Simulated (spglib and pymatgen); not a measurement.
MnH₄(ClO)₂: a form to analyse

```yaml
crystal:
  lattice:
    - [3.84741, -4.42537, 0.00000]
    - [3.84741, 4.42537, 0.00000]
    - [-0.79941, 0.00000, 3.66240]
  atoms:
    - { symbol: Mn, position: [0.00000, 0.00000, 0.00000] }
    - { symbol: H, position: [0.22095, 0.59999, 0.85009] }
    - { symbol: H, position: [0.77905, 0.40001, 0.14991] }
    - { symbol: H, position: [0.40001, 0.77905, 0.14991] }
    - { symbol: H, position: [0.59999, 0.22095, 0.85009] }
    - { symbol: Cl, position: [0.76154, 0.76154, 0.40847] }
    - { symbol: Cl, position: [0.23846, 0.23846, 0.59153] }
    - { symbol: O, position: [0.24399, 0.75601, 0.00000] }
    - { symbol: O, position: [0.75601, 0.24399, 0.00000] }
```

Give it as an XYZ file.


```xyz
9
Lattice="3.8474 -4.4254 0.0000 3.8474 4.4254 0.0000 -0.7994 0.0000 3.6624" Properties=species:S:1:pos:R:3 pbc="T T T"
Mn     0.0000     0.0000     0.0000
H      2.4789     1.6774     3.1134
H      4.4165    -1.6774     0.5490
H      4.4165     1.6774     0.5490
H      2.4789    -1.6774     3.1134
Cl     5.5334     0.0000     1.4960
Cl     1.3620     0.0000     2.1664
O      3.8474     2.2659     0.0000
O      3.8474    -2.2659     0.0000
```

Coordinates from mp-504548 of the Materials Project (computed, not measured). (spglib and pymatgen; tolerance 0.01 Å.)
